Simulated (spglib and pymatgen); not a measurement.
Film: LaSnPt, Pnma (No. 62), a = 7.5793 Å, b = 4.6419 Å, c = 8.0458 Å, α = β = γ = 90.00°.

Substrate: TiO2, P4₂/mnm (No. 136), a = b = 4.5998 Å, c = 2.9592 Å, α = β = γ = 90.00°; face (110).

**Question.** How well do low-index faces of LaSnPt match TiO2 (110)? Give a small common cell within about 3 % in length and 1 % in angle.

**Answer.** This is not unique; one that fits is lattice matching after Zur and McGill, cells up to 250 Å², about 3 % in length and 1 % in angle, strain as put on the film; geometry alone, chemistry at the interface ignored.

```csv
film face,film meshes,substrate meshes,area (Å²),side 1 (Å),side 2 (Å),angle (°),strain 1 (%),strain 2 (%)
(100),6,12,231.0,14.29,16.16,89.3,+2.6,+0.4
(010),none,–,–,–,–,–,–,–
(001),5,9,173.3,8.88,19.74,81.4,-0.1,-1.6
(110),none,–,–,–,–,–,–,–
```

TiO2: The structure is the DFT-relaxed one (GGA, GGA+U or r2SCAN) of Materials Project entry mp-2657.

The structure is the DFT-relaxed one (GGA, GGA+U or r2SCAN) of Materials Project entry mp-3076. Analysis: spglib and pymatgen, 0.01 Å.
